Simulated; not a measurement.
# N on Cu(110): change of the work function

How does N on the hollow site change the work function of Cu(110) as the layer fills?

Main program and level: unnamed code; plane-wave DFT, PBE, built-in PAW.

Most raw output is cut from this account.

### Step 1. Set-up

The cell holds 4 atoms: 4 Cu. Cell: a = 3.610 Å, b = 2.553 Å, c = 21.829 Å, α = 90.0°, β = 90.0°, γ = 90.0°. Vacuum lies along c.

### Step 2. The clean slab

The bare slab comes first, as the zero from which every change is counted. The two lowest layers are held at bulk places and the upper ones relax. The dipole correction removes the false field that a one-sided slab makes across the periodic vacuum, so each face gets a flat vacuum level of its own.

input.yaml

```yaml
crystal:
  lattice:
    - [3.61, 0.0, 0.0]
    - [0.0, 2.5526554801, 0.0]
    - [0.0, 0.0, 21.8289832201]
  atoms:
    - { symbol: Cu, position: [0.5, 0.5, 0.412295887] }
    - { symbol: Cu, position: [0.0, 0.0, 0.4707652957] }
    - { symbol: Cu, position: [0.5, 0.5, 0.5292347043] }
    - { symbol: Cu, position: [0.0, 0.0, 0.587704113] }
kpoints:
  mp_grid: { grid: [12, 12, 1] }
hamiltonian:
  xc: pbe
scf:
  occupations: { method: fermi_dirac, width: 0.1 }
  convergence: { dr2_threshold: 1.0e-08 }
efield:
  axis: 3
  dipole_correction: true
  ramp_position: 0.97
  ramp_width: 0.06
relax:
  f_tol: 0.02
  max_steps: 60
  constraints: [{ sites: [0, 1] }]
output:
  write_potential: true
  write_density: true
  volumetric_format: npy
```

Started as:

```
$ dft run input.yaml --threads 4 --pin off --max-ram 16384MiB --backend cpu --events-out ev --progress --plain --runs-dir out
```

Wall time 37 s (4 threads of Arm Neoverse V1, shared host); peak memory 0.68 GiB.

Relaxation path:

```tsv
step	energy less that of the first step (eV)	largest force component (eV/Å)
1	0.0000	0.4337
2	-0.0113	0.3031
3	-0.0216	0.0062
```

Forces are held to the 4 operations that the run works with; a distortion that breaks them can't arise in this run.

The atoms that moved most (Å):

```tsv
atom	dx	dy	dz	length
Cu3	0.000	0.000	0.076	0.076
Cu4	0.000	0.000	-0.034	0.034
```

The relaxed structure:

```xyz
4
Lattice="3.6100 0.0000 0.0000 0.0000 2.5527 0.0000 0.0000 0.0000 21.8290" Properties=species:S:1:pos:R:3
Cu    1.8050    1.2763    9.0000
Cu    0.0000    0.0000   10.2763
Cu    1.8050    1.2763   11.6287
Cu    0.0000    0.0000   12.7950
```

This step gave:

| Quantity | Value |
| --- | --- |
| energy at zero smearing | -26498.8397 eV |
| work function, upper face | 4.434 eV |
| dipole along the normal | -3.62e-4 e·Å |

Running mean over 1.276 Å of the planar mean; the ramp of the sawtooth is left out. The electron's electrostatic potential energy less the Fermi level by z:

z (Å), electron's electrostatic potential energy less the Fermi level (eV) and a bar from the least value:
```
        3       4.43 ##############################
        4       4.43 ##############################
        5       4.43 ##############################
        6       4.40 ##############################
        7       4.17 #############################
        8       0.97 #######################
        9      -7.52 #####
       10      -8.65 ##
       11      -8.19 ###
       12      -9.65 
       13      -6.67 ######
       14       2.39 ##########################
       15       4.28 ##############################
       16       4.42 ##############################
       17       4.43 ##############################
       18       4.43 ##############################
```

The relaxation took 3 steps and lowered the energy by 0.022 eV; the largest force on the free atoms ends at 0.0062 eV/Å.

The work function of the upper face is 4.43 eV.

### Step 3. The covered slab, k-mesh 4×4×1, coverage 0.111 ML

System of this step: Cu36N (N/Cu(110)). The cell holds 37 atoms: 36 Cu and 1 N. Cell: a = 10.830 Å, b = 7.658 Å, c = 22.395 Å, α = 90.0°, β = 90.0°, γ = 90.0°. Vacuum lies along c.

The clean slab as it ended is repeated in the plane and the adsorbate is set on one face; the cell's size fixes the coverage, and the k-mesh shrinks with it to keep the sampling density about even. Adsorbate and upper layers relax, since the dipole depends on the height.

input.yaml

```yaml
crystal:
  lattice:
    - [10.83, 0.0, 0.0]
    - [0.0, 7.6579664403, 0.0]
    - [0.0, 0.0, 22.3950408427]
  atoms:
    - { symbol: Cu, position: [0.1666666667, 0.1666666667, 0.4018746857] }
    - { symbol: Cu, position: [0.0, 0.0, 0.4588662201] }
    - { symbol: Cu, position: [0.1666666667, 0.1666666667, 0.5192531577] }
    - { symbol: Cu, position: [0.0, 0.0, 0.5713336686] }
    - { symbol: Cu, position: [0.1666666667, 0.5, 0.4018746857] }
    - { symbol: Cu, position: [0.0, 0.3333333333, 0.4588662201] }
    - { symbol: Cu, position: [0.1666666667, 0.5, 0.5192531577] }
    - { symbol: Cu, position: [0.0, 0.3333333333, 0.5713336686] }
[... 24 atom lines left out ...]
    - { symbol: Cu, position: [0.8333333333, 0.8333333333, 0.4018746857] }
    - { symbol: Cu, position: [0.6666666667, 0.6666666667, 0.4588662201] }
    - { symbol: Cu, position: [0.8333333333, 0.8333333333, 0.5192531577] }
    - { symbol: Cu, position: [0.6666666667, 0.6666666667, 0.5713336686] }
    - { symbol: "N", position: [0.1666666667, 0.1666666667, 0.5981253143] }
kpoints:
  mp_grid: { grid: [4, 4, 1] }
hamiltonian:
  xc: pbe
scf:
  occupations: { method: fermi_dirac, width: 0.1 }
  convergence: { dr2_threshold: 1.0e-08 }
efield:
  axis: 3
  dipole_correction: true
  ramp_position: 0.97
  ramp_width: 0.06
relax:
  f_tol: 0.02
  max_steps: 60
  constraints:
    - { sites: [0, 1, 4, 5, 8, 9, 12, 13, 16, 17, 20, 21, 24, 25, 28, 29, 32, 33] }
output:
  write_potential: true
  write_density: true
  volumetric_format: npy
```

The job ended after 46 min (4 threads; peak memory 13 GiB; 2.8 h of CPU time).

This run has no spin polarisation although its electron count is odd.

Step by step:

```tsv
step	energy less that of the first step (eV)	largest force component (eV/Å)
1	0.0000	2.1245
2	-0.2224	1.7274
3	-0.6836	0.2679
4	-0.6296	0.6135
5	-0.7725	0.0282
6	-0.7746	0.0095
```

Relaxation step 4 was tried and not accepted.

Forces are held to the 4 operations that the run works with; a distortion that breaks them can't arise in this run.

The atoms that moved most (Å):

```tsv
atom	dx	dy	dz	length
Cu4	0.293	0.005	0.112	0.313
Cu8	0.293	-0.005	0.112	0.313
Cu16	-0.293	0.005	0.112	0.313
Cu20	-0.293	-0.005	0.112	0.313
Cu3	0.000	0.000	-0.272	0.272
Cu27	0.104	0.000	0.088	0.136
Cu15	-0.104	0.000	0.088	0.136
Cu7	0.000	0.050	-0.120	0.130
```

Final coordinates:

```xyz
37
Lattice="10.8300 0.0000 0.0000 0.0000 7.6580 0.0000 0.0000 0.0000 22.3950" Properties=species:S:1:pos:R:3
Cu    1.8050    1.2763    9.0000
Cu    0.0000    0.0000   10.2763
Cu    1.8050    1.2763   11.3569
Cu    0.2928    0.0053   12.9065
Cu    1.8050    3.8290    9.0000
Cu    0.0000    2.5527   10.2763
Cu    1.8050    3.8788   11.5085
Cu    0.2928    2.5473   12.9065
Cu    1.8050    6.3816    9.0000
Cu    0.0000    5.1053   10.2763
Cu    1.8050    6.3318   11.5085
Cu    0.0688    5.1053   12.8057
Cu    5.4150    1.2763    9.0000
Cu    3.6100    0.0000   10.2763
Cu    5.3109    1.2763   11.7169
Cu    3.3172    0.0053   12.9065
Cu    5.4150    3.8290    9.0000
Cu    3.6100    2.5527   10.2763
Cu    5.3307    3.7909   11.7034
Cu    3.3172    2.5473   12.9065
Cu    5.4150    6.3816    9.0000
Cu    3.6100    5.1053   10.2763
Cu    5.3307    6.4197   11.7034
Cu    3.5412    5.1053   12.8057
Cu    9.0250    1.2763    9.0000
Cu    7.2200    0.0000   10.2763
Cu    9.1291    1.2763   11.7169
Cu    7.2200    0.0062   12.7530
Cu    9.0250    3.8290    9.0000
Cu    7.2200    2.5527   10.2763
Cu    9.1093    3.7909   11.7034
Cu    7.2200    2.5465   12.7530
Cu    9.0250    6.3816    9.0000
Cu    7.2200    5.1053   10.2763
Cu    9.1093    6.4197   11.7034
Cu    7.2200    5.1053   12.7370
N     1.8050    1.2763   13.3197
```

Numbers from this step:

| Item | Value |
| --- | --- |
| energy at zero smearing | -238872.4853 eV |
| work function, upper face | 4.573 eV |
| work function, lower face | 4.330 eV |
| dipole along the normal | -0.1116 e·Å |
| step between the vacuum levels | 0.2435 eV |

Running mean over 1.276 Å of the planar mean; the ramp of the sawtooth is left out. Electron's electrostatic potential energy less the Fermi level against z:

```tsv
z (Å)	electron's electrostatic potential energy less the Fermi level (eV)
3.0	4.33
3.5	4.33
4.0	4.33
4.5	4.33
5.0	4.33
5.5	4.32
6.0	4.31
6.5	4.26
7.0	4.08
7.5	3.45
8.0	0.889
8.5	-3.87
9.0	-7.52
9.5	-8.51
10.0	-8.68
10.5	-8.45
11.0	-8.18
11.5	-8.49
12.0	-9.25
12.5	-9.26
13.0	-7.41
13.5	-2.76
14.0	1.94
14.5	3.94
15.0	4.40
15.5	4.53
16.0	4.56
16.5	4.57
17.0	4.57
17.5	4.57
18.0	4.57
18.5	4.57
19.0	4.57
```

The relaxation took 6 steps and lowered the energy by 0.77 eV; the largest force on the free atoms ends at 0.0095 eV/Å.

The covered face has 4.57 eV, +0.14 eV against the clean one; the bare back face has moved by -0.10 eV, a measure of how thin the slab is.

### Step 4. Adsorbate added, k-mesh 6×6×1, coverage 0.25 ML

System of this step: Cu16N (N/Cu(110)). The cell holds 17 atoms: 16 Cu and 1 N. Cell: a = 7.220 Å, b = 5.105 Å, c = 22.395 Å, α = 90.0°, β = 90.0°, γ = 90.0°. Vacuum lies along c.

Another coverage, to see how the dipoles act on each other as their distance changes.

input.yaml

```yaml
crystal:
  lattice:
    - [7.22, 0.0, 0.0]
    - [0.0, 5.1053109602, 0.0]
    - [0.0, 0.0, 22.3950408427]
  atoms:
    - { symbol: Cu, position: [0.25, 0.25, 0.4018746857] }
    - { symbol: Cu, position: [0.0, 0.0, 0.4588662201] }
    - { symbol: Cu, position: [0.25, 0.25, 0.5192531577] }
    - { symbol: Cu, position: [0.0, 0.0, 0.5713336686] }
    - { symbol: Cu, position: [0.25, 0.75, 0.4018746857] }
    - { symbol: Cu, position: [0.0, 0.5, 0.4588662201] }
    - { symbol: Cu, position: [0.25, 0.75, 0.5192531577] }
    - { symbol: Cu, position: [0.0, 0.5, 0.5713336686] }
    - { symbol: Cu, position: [0.75, 0.25, 0.4018746857] }
    - { symbol: Cu, position: [0.5, 0.0, 0.4588662201] }
    - { symbol: Cu, position: [0.75, 0.25, 0.5192531577] }
    - { symbol: Cu, position: [0.5, 0.0, 0.5713336686] }
    - { symbol: Cu, position: [0.75, 0.75, 0.4018746857] }
    - { symbol: Cu, position: [0.5, 0.5, 0.4588662201] }
    - { symbol: Cu, position: [0.75, 0.75, 0.5192531577] }
    - { symbol: Cu, position: [0.5, 0.5, 0.5713336686] }
    - { symbol: "N", position: [0.25, 0.25, 0.5981253143] }
kpoints:
  mp_grid: { grid: [6, 6, 1] }
hamiltonian:
  xc: pbe
scf:
  occupations: { method: fermi_dirac, width: 0.1 }
  convergence: { dr2_threshold: 1.0e-08 }
efield:
  axis: 3
  dipole_correction: true
  ramp_position: 0.97
  ramp_width: 0.06
relax:
  f_tol: 0.02
  max_steps: 60
  constraints: [{ sites: [0, 1, 4, 5, 8, 9, 12, 13] }]
output:
  dos: { projected: true, e_range: [-8, 4] }
  write_potential: true
  write_density: true
  volumetric_format: npy
  elf: true
```

Wall time 10 min (4 threads); peak memory 4.3 GiB.

Relaxation path:

```tsv
step	energy less that of the first step (eV)	largest force component (eV/Å)
1	0.0000	2.1177
2	-0.2187	1.7218
3	-0.6697	0.3370
4	-0.7221	0.3186
5	-0.7356	0.0225
6	-0.7358	0.0068
```

Forces are held to the 4 operations that the run works with; a distortion that breaks them can't arise in this run.

The atoms that moved most (Å):

```tsv
atom	dx	dy	dz	length
Cu3	0.000	0.000	-0.287	0.287
Cu15	0.000	0.000	0.286	0.286
Cu4	0.271	0.011	0.082	0.284
Cu8	0.271	-0.011	0.082	0.284
Cu16	-0.271	-0.011	0.082	0.284
Cu12	-0.271	0.011	0.082	0.284
Cu7	0.000	0.000	-0.186	0.186
Cu11	0.000	0.000	0.133	0.133
```

The relaxed structure:

```xyz
17
Lattice="7.2200 0.0000 0.0000 0.0000 5.1053 0.0000 0.0000 0.0000 22.3950" Properties=species:S:1:pos:R:3
Cu    1.8050    1.2763    9.0000
Cu    0.0000    0.0000   10.2763
Cu    1.8050    1.2763   11.3420
Cu    0.2712    0.0112   12.8768
Cu    1.8050    3.8290    9.0000
Cu    0.0000    2.5527   10.2763
Cu    1.8050    3.8290   11.4430
Cu    0.2712    2.5414   12.8768
Cu    5.4150    1.2763    9.0000
Cu    3.6100    0.0000   10.2763
Cu    5.4150    1.2763   11.7617
Cu    3.3388    0.0112   12.8768
Cu    5.4150    3.8290    9.0000
Cu    3.6100    2.5527   10.2763
Cu    5.4150    3.8290   11.9151
Cu    3.3388    2.5414   12.8768
N     1.8050    1.2763   13.2835
```

Numbers from this step:

* energy at zero smearing: -106378.2364 eV
* work function, upper face: 4.790 eV
* work function, lower face: 4.183 eV
* dipole along the normal: -0.1236 e·Å
* step between the vacuum levels: 0.6069 eV

The density of states has structure finer than the step of the table below, so its rows give means over 0.5 eV, whole bins alone (the curve runs from -8 to 1.98 eV). Peaks (eV: height): -3.25: 86.3, -2.89: 92.4, -2.17: 78.0, -2.02: 79.8, -1.92: 82.0, -1.74: 114, -1.62: 104.

The density of states by energy, zero at the Fermi level; means over each step:

energy (eV), density of states (states/eV a cell) and a bar:
```
     -7.5          2 
     -7.0          2 
     -6.5          3 
     -6.0          4 #
     -5.5          7 ##
     -5.0          7 ##
     -4.5         14 #####
     -4.0         25 ##########
     -3.5         34 #############
     -3.0         55 ######################
     -2.5         51 #####################
     -2.0         73 ##############################
     -1.5         56 #######################
     -1.0         11 ####
     -0.5          5 #
      0.0          7 ##
      0.5          6 ##
      1.0          6 ##
      1.5          5 #
```

Projected DOS per atom over height of the atomic layer and energy from the Fermi level. Layers: Cu4 Cu4 Cu3 Cu Cu4N from below.

Values in states/eV, 22 rows by 5 columns, each cell a mean:
```
0.19 0.16 0.16 0.17 0.19
0.22 0.13 0.16 0.15 0.21
0.31 0.26 0.22 0.18 0.34
0.28 0.29 0.19 0.10 0.26
0.35 0.29 0.40 0.17 0.52
0.21 0.19 0.24 0.15 0.37
0.46 0.45 0.52 0.53 0.68
3.83 2.42 2.20 2.38 1.43
6.07 3.69 4.02 5.71 4.28
4.32 3.21 2.86 4.22 3.53
3.39 3.40 2.99 4.50 3.34
2.38 3.63 2.56 2.63 2.07
1.13 2.53 1.88 1.38 1.37
0.68 1.75 2.27 0.76 0.75
0.45 0.79 1.47 0.49 0.52
0.30 0.48 0.79 0.24 0.42
0.18 0.27 0.55 0.23 0.57
0.09 0.18 0.31 0.11 0.49
0.06 0.18 0.19 0.10 0.21
0.05 0.15 0.16 0.13 0.10
0.05 0.14 0.17 0.07 0.05
0.07 0.19 0.21 0.08 0.04
```
Columns: height of the atomic layer (Å) from 9 to 13.0 (not evenly spaced); rows upwards: energy from the Fermi level (eV) from -7.96 to 1.95.

Electrostatic potential energy in the ca plane at fractional y = 0.250, with atoms of Cu and N within 0.2 Å of it. With pseudopotentials it is smooth inside the atoms' cores, unlike the true potential.

Ten even steps from '0' (-49 eV) to '9' (5 eV), each cell a mean:
```
99999999999999999999999999999999999999999999
99999999999899999989999999999999999999999999
99999999985468998755799999999999999999999999
99999999840026997200389999999999999999999999
99999999830005896100279999999999999999999999
99999999840027997200389999999999999999999999
99999999985568998755799999999999999999999999
99999999999899999988999999999999999999999999
99999999999999999999999999999999999999999999
99999999999999899999988999999999999999999999
99999999999999999999988999999999999999999999
99999999987789988778988999999999999999999999
99999999862247874126874489999999999999999999
99999999830016860003740049999999999999999999
99999999830006860003740049999999999999999999
99999999862147874126884489999999999999999999
99999999988789998778998999999999999999999999
99999999999999999999988999999999999999999999
99999999999999889999988999999999999999999999
```
Columns run along c (16.0 Å, from fractional 0.23 to 0.94 of the cell; values clipped at the 3rd and 97th percentile), rows up along a (7.2 Å). Atoms in or near the plane, at fractional coordinates: Cu at (0.40, 0.25), Cu at (0.51, 0.25), Cu at (0.40, 0.75), Cu at (0.53, 0.75), N at (0.59, 0.25).

Valence density in the ca plane at fractional y = 0.250, with atoms of Cu and N within 0.2 Å of it. It is the smooth field of the valence electrons, not physical close to the nuclei.

Ten steps, logarithmic in the rise over the least value, from '0' (0 e/Å³) to '9' (48 e/Å³), each cell a mean:
```
00000000000000000000000000000000000000000000
00000000000000000000000000000000000000000000
00000000012321000132100000000000000000000000
00000000036752001477410000000000000000000000
00000000148972002699510000000000000000000000
00000000036752001477310000000000000000000000
00000000012321000132100000000000000000000000
00000000000000000000000000000000000000000000
00000000000000000000000000000000000000000000
00000000000000000000000000000000000000000000
00000000000000000000001000000000000000000000
00000000001110011111011110000000000000000000
00000000024531113542123320000000000000000000
00000000148962126984234431000000000000000000
00000000148962126984234431000000000000000000
00000000024531113542123320000000000000000000
00000000001110001111011100000000000000000000
00000000000000000000001000000000000000000000
00000000000000000000000000000000000000000000
```
Columns run along c (16.0 Å, from fractional 0.23 to 0.94 of the cell), rows up along a (7.2 Å). Atoms in or near the plane, at fractional coordinates: Cu at (0.40, 0.25), Cu at (0.51, 0.25), Cu at (0.40, 0.75), Cu at (0.53, 0.75), N at (0.59, 0.25).

ELF in the ca plane at fractional y = 0.250, with atoms of Cu and N within 0.2 Å of it. It is the smooth field of the valence electrons, not physical close to the nuclei.

Ten even steps from '0' (0.00) to '9' (0.84), each cell a mean:
```
00000000112333222222222221100000000000000000
00000001111223332222233221000000000000000000
00000011112222322222222211000000000000000000
00000011124632221355212210000000000000000000
00000011137952222498322110000000000000000000
00000011124632221355212210000000000000000000
00000001112222322222222211000000000000000000
00000001111223332222233221000000000000000000
00000000112333222222222221100000000000000000
00000000122332222222222221100000000000000000
00000000112233332222222222100000000000000000
00000001111223332222245664210000000000000000
00000001113322322332378997420000000000000000
00000001126842224862485599620000000000000000
00000001126842224862485599620000000000000000
00000001113322322332378997420000000000000000
00000001111223332222235664210000000000000000
00000001112233332222222222100000000000000000
00000000122332222222222221100000000000000000
```
Columns run along c (16.0 Å, from fractional 0.23 to 0.94 of the cell), rows up along a (7.2 Å). Atoms in or near the plane, at fractional coordinates: Cu at (0.40, 0.25), Cu at (0.51, 0.25), Cu at (0.40, 0.75), Cu at (0.53, 0.75), N at (0.59, 0.25).

The relaxation took 6 steps and lowered the energy by 0.74 eV; the largest force on the free atoms ends at 0.0068 eV/Å.

By hand: a sheet of dipoles makes a step −p/(ε₀A) in the electron's potential. With e/ε₀ = 180.95 V·Å, p = -0.1236 e·Å and A = 36.86 Å², that is −180.95 × (-0.1236) / 36.86 = +0.607 eV, and the two vacuum levels of the run differ by +0.607 eV.

The covered face has 4.79 eV, +0.36 eV against the clean one; the bare back face has moved by -0.24 eV, a measure of how thin the slab is.

(Part 1 of 2 ends here.)

[Logs are printed without paths, hosts, clocks, repeated set-up lines and the standing remarks that a program may print on its own settings, such as how far it seeks lower states.]

[Hosts, paths, dates, database ids (printed as entryN), source tags and the programs' standing remarks are cut or masked in the printed files.]

[Maps of the electrostatic potential energy from the program leave out the sawtooth potential of an applied field or a dipole correction, so their vacuum need not be flat; planar profiles and work functions include it.]

[The density of states shown here was stored with 400 of the rows of the run's finer table, so its peaks can read low, often by over a quarter, or be missed, and its means over a window can be off by a tenth or more.]
